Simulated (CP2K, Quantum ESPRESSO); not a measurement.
A Quantum ESPRESSO input for a self-consistent single point of LaCO (P1, 6 atoms in the cell) (DFT, PBEsol, plane waves, SSSP 1.1.2 precision (PBE) pseudopotentials):

```fortran
&CONTROL
  calculation = 'scf'
  prefix = 'scf'
  outdir = './tmp'
  pseudo_dir = './'
  tprnfor = .true.
  tstress = .true.
/
&SYSTEM
  ibrav = 0
  nat = 6
  ntyp = 3
  ecutwfc = 65
  ecutrho = 520
  occupations = 'fixed'
  nbnd = 25
  input_dft = 'pbesol'
/
&ELECTRONS
  conv_thr = 1.0d-10
  mixing_beta = 0.4
/
ATOMIC_SPECIES
La   138.9055  La.GGA-PBE-paw-v1.0.UPF
C     12.0110  C.pbe-n-kjpaw_psl.1.0.0.UPF
O     15.9990  O.pbe-n-kjpaw_psl.0.1.UPF
ATOMIC_POSITIONS {crystal}
La    0.2992310000    0.3160060000    0.2867070000
La    0.6912860000    0.6824180000    0.7003350000
C     0.0087470000    0.0770110000    0.9302400000
C     0.9765250000    0.9469770000    0.0771070000
O     0.6884560000    0.6337050000    0.3753680000
O     0.3357550000    0.3438830000    0.6302420000
K_POINTS {automatic}
6 6 3  0 0 0
CELL_PARAMETERS {angstrom}
   3.5455700000    -2.0055750000     0.0000000000
   3.5455700000     2.0055750000     0.0000000000
  -0.6802630000     0.0000000000     7.3357960000
```

### Question
Translate this input to CP2K.

### Answer
This is the input that was run; spellings and numerical settings could be chosen otherwise.

```
&GLOBAL
  PROJECT run
  RUN_TYPE ENERGY_FORCE
  PRINT_LEVEL MEDIUM
&END GLOBAL
&FORCE_EVAL
  METHOD Quickstep
  STRESS_TENSOR ANALYTICAL
  &DFT
    BASIS_SET_FILE_NAME BASIS_MOLOPT
    BASIS_SET_FILE_NAME BASIS_MOLOPT_UCL
    POTENTIAL_FILE_NAME GTH_POTENTIALS
    &QS
      METHOD GPW
      EPS_DEFAULT 1E-10
    &END QS
    &MGRID
      CUTOFF 500
      REL_CUTOFF 40
      NGRIDS 5
    &END MGRID
    &SCF
      SCF_GUESS ATOMIC
      EPS_SCF 1E-6
      MAX_SCF 100
      ADDED_MOS 8
      &DIAGONALIZATION
        ALGORITHM STANDARD
      &END DIAGONALIZATION
      &MIXING
        METHOD BROYDEN_MIXING
        ALPHA 0.4
        NBUFFER 12
        BETA 1.5
      &END MIXING
    &END SCF
    &KPOINTS
      SCHEME MONKHORST-PACK 6 6 3
      GAMMA_CENTERED T
    &END KPOINTS
    &XC
      &XC_FUNCTIONAL
        &PBE
          PARAMETRIZATION PBESOL
        &END PBE
      &END XC_FUNCTIONAL
    &END XC
    &PRINT
      &MO
        EIGENVALUES T
        OCCUPATION_NUMBERS T
        NDIGITS 8
        FILENAME mo
        &EACH
          QS_SCF 0
        &END EACH
        ADD_LAST NUMERIC
      &END MO
      &MULLIKEN ON
      &END MULLIKEN
    &END PRINT
  &END DFT
  &SUBSYS
    &CELL
      ABC 4.07349900 4.07349935 7.36726952
      ALPHA_BETA_GAMMA 94.60977381 94.60977552 58.98991210
      PERIODIC XYZ
    &END CELL
    &COORD
      La       1.71233511     1.00724672     2.10322406
      La       3.83342190     2.14796695     5.13751469
      C       -0.35354723    -0.04269205     6.82405087
      C        5.91956532     3.28035669     0.56564122
      O        3.91207669     2.08673477     2.75362307
      O        1.71621180     0.98951526     4.62332674
    &END COORD
    &KIND La
      BASIS_SET DZVP-MOLOPT-SR-GTH-q11
      POTENTIAL GTH-PBE-q11
    &END KIND
    &KIND C
      BASIS_SET DZVP-MOLOPT-SR-GTH-q4
      POTENTIAL GTH-PBE-q4
    &END KIND
    &KIND O
      BASIS_SET DZVP-MOLOPT-SR-GTH-q6
      POTENTIAL GTH-PBE-q6
    &END KIND
  &END SUBSYS
  &PRINT
    &FORCES ON
    &END FORCES
    &STRESS_TENSOR ON
    &END STRESS_TENSOR
  &END PRINT
&END FORCE_EVAL
```

Basis, cutoffs, solver keys and any potentials are the target program's own. This input uses DFT PBEsol, GPW, DZVP-MOLOPT-SR-GTH basis, GTH-PBE potentials (GTH_POTENTIALS).

The starting cell comes from a database of computed structures (which also holds hypothetical and non-ambient phases and stackings), without a prior relaxation at this level. Its atoms were displaced at random from the sites of space group no. 12.
